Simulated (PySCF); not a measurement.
Gas-phase reaction: BH + NH + 2 Cl = BCl2NH2

Method: PySCF energies plus ideal-gas RRHO corrections (1 bar). † marks an energy on the PBE0/def2-TZVP geometry and frequencies; other levels use their own. MP2 freezes the core. Open shells (unrestricted): NH (multiplicity 3), Cl (multiplicity 2); the rest are closed-shell singlets. Spin-orbit splitting is ignored; it lowers the true energy and changes the entropy of Cl. B3LYP is the form with VWN-RPA correlation. BCl2NH2: computed as isolated molecules; such fragments, hydroxides, amides, oligomers or adducts are transient or little studied in the gas. MP2 isn't extrapolated to the basis-set limit.

LDA/def2-TZVP† gives ΔH°(298 K) = -1744 kJ.

**Question.** What do PBE0/def2-TZVP, B3LYP/def2-TZVP†, MP2/def2-TZVPP† give?

**Answer.** PBE0/def2-TZVP: -1487 kJ; B3LYP/def2-TZVP†: -1425 kJ; MP2/def2-TZVPP†: -1511 kJ. For scale, ΔH°(298 K) is -1744 kJ at this level, -1477 kJ at ωB97M-V/def2-TZVP†, and runs from -1744 to -1076 kJ over the 20 levels computed.
